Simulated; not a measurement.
Relaxation path of Al(Me)2(NH3) (multiplicity 4). Method: PBE0/def2-TZVP, unrestricted.

```xyz
13

Al     0.6860     0.1312     0.8492
C      1.3583     0.9929    -0.8782
H      2.2818     0.4870    -1.2445
H      1.6622     2.0411    -0.6804
H      0.6438     1.0633    -1.7206
C     -1.2863     0.5736     1.3713
H     -1.9136    -0.3409     1.5266
H     -1.8068     1.1818     0.6089
H     -1.3271     1.1464     2.3048
N      0.0178    -1.6440    -0.3858
H     -0.6754    -1.2312    -0.9865
H     -0.4223    -2.3911     0.1440
H      0.7815    -2.0100    -0.9088
```
Charge 0, spin multiplicity 4.

Energy above the end point at the optimiser's evaluations (trial steps that it rejected included):

```
evaluation | kcal/mol
        1 | ############################## 32.56
        3 | ############# 13.94
        5 | ########### 11.93
        7 | ####### 7.65
        9 | ### 3.68
       10 | ## 2.26
       12 | # 0.89
       14 | # 1.21
       16 |  0.46
       18 |  0.43
       20 |  0.18
       22 |  0.14
       24 |  0.09
       26 |  0.02
       28 |  0.01
       29 |  0.01
       31 |  0.00
       33 |  0.00
       35 |  0.00
       37 |  0.00
```

Distances along the way (Å):

```tsv
evaluation	H5–N10	Al1–N10
1	3.08	2.26
8	2.81	3.29
15	2.50	4.05
22	2.49	3.94
29	2.48	3.89
37	2.52	3.87
```

Outcome: it ends as a complex of C2H6Al + H3N (closest contact H5···N10 2.5 Å), SMILES N.[CH3][Al][CH3]; minimum of the loosely bound pieces (C1). Which piece holds the spin is not read from the run. Distances between the pieces and their soft modes are only loosely converged. At this level the state lies 101.6 kcal/mol above the end found at multiplicity 2. <S²> = 3.76.
